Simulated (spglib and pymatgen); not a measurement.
Space group Imma (No. 74); a = 7.357 Å, b = 7.576 Å, c = 10.530 Å, α = 90.00°, β = 90.00°, γ = 90.00°

```csv
atom,site,symmetry,x,y,z
Cr,4c,.2/m.,0.2500,0.2500,0.2500
Ag,4e,mm2,0.0000,0.2500,0.6348
Sn,4a,2/m..,0.0000,0.0000,0.0000
S,8i,.m.,0.2400,0.2500,0.0200
S,8h,m..,0.0000,0.0366,0.2450
```

Q: Do the factor-group analysis of the Γ-point phonons.

A: Point group mmm, 14 atoms in the primitive cell, 42 modes. Γ = 5Ag + 2B1g + 4B2g + 4B3g + 4Au + 9B1u + 7B2u + 7B3u. Acoustic: B1u + B2u + B3u. IR active: 8B1u + 6B2u + 6B3u. Raman active: 5Ag + 2B1g + 4B2g + 4B3g. Silent: 4Au. (Labels as in phonopy's character tables, standard setting.)

The structure is the DFT-relaxed one (GGA, GGA+U or r2SCAN) of Materials Project entry mp-1226291. Analysis: spglib and pymatgen, 0.01 Å.
